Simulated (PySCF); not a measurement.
The scaffold SiH2Cl-X carries different groups X. Gas-phase values, no solvent. One relaxed conformer stands for each flexible species; it need not be the lowest. Strings in code marks are SMILES.

These are PySCF with PBE-D3(BJ)/def2-TZVP // PBE0-D4/def2-TZVP values and carry that method's errors. Delta-SCF ions had no search for a lower state. Excitations are Tamm–Dancoff values on a coarser integration grid. The basis has no diffuse functions, so Rydberg states are missing or too high.

| species | vertical ionisation energy (Delta-SCF) (eV) | S1 excitation (TDA) (eV) | T1 excitation (TDA) (eV) | S1 oscillator strength |
|---|---|---|---|---|
| X = ethyl | 10.06 | (withheld) | 6.52 | 0.003 |
| X = hydroxy (`O[SiH2]Cl` (H–O–Si–Cl torsion 61°)) | 10.73 | (withheld) | 6.60 | 0.000 |
| X = amino (`[SiH2](Cl)N`) | – | 6.38 | 5.95 | 0.029 |
| X = acetyl (`Cl[SiH2]C(=O)C` (O–C–Si–Cl torsion 180°)) | 9.00 | 3.46 | 2.75 | (withheld) |
| X = silyl (`Cl[SiH2][SiH3]`) | 9.91 | 5.88 | 5.24 | 0.013 |
| X = methylthio | 9.27 | 5.29 | 4.87 | (withheld) |
| X = methylsulfinyl (`C[S@@](=O)[SiH2]Cl` (O–S–Si–Cl torsion 174°)) | 8.66 | 3.99 | (withheld) | 0.001 |
| X = thioformyl (`Cl[SiH2]C=S` (S–C–Si–Cl torsion 180°)) | (withheld) | 1.87 | 1.26 | (withheld) |

Q: Fill in the missing entries.

A: 
- X = ethyl, S1 excitation (TDA) (eV): 6.82
- X = hydroxy (`O[SiH2]Cl` (H–O–Si–Cl torsion 61°)), S1 excitation (TDA) (eV): 6.84
- X = acetyl (`Cl[SiH2]C(=O)C` (O–C–Si–Cl torsion 180°)), S1 oscillator strength: 0.002
- X = methylthio, S1 oscillator strength: 0.010
- X = methylsulfinyl (`C[S@@](=O)[SiH2]Cl` (O–S–Si–Cl torsion 174°)), T1 excitation (TDA) (eV): 3.61
- X = thioformyl (`Cl[SiH2]C=S` (S–C–Si–Cl torsion 180°)), vertical ionisation energy (Delta-SCF) (eV): 8.84
- X = thioformyl (`Cl[SiH2]C=S` (S–C–Si–Cl torsion 180°)), S1 oscillator strength: 0.000
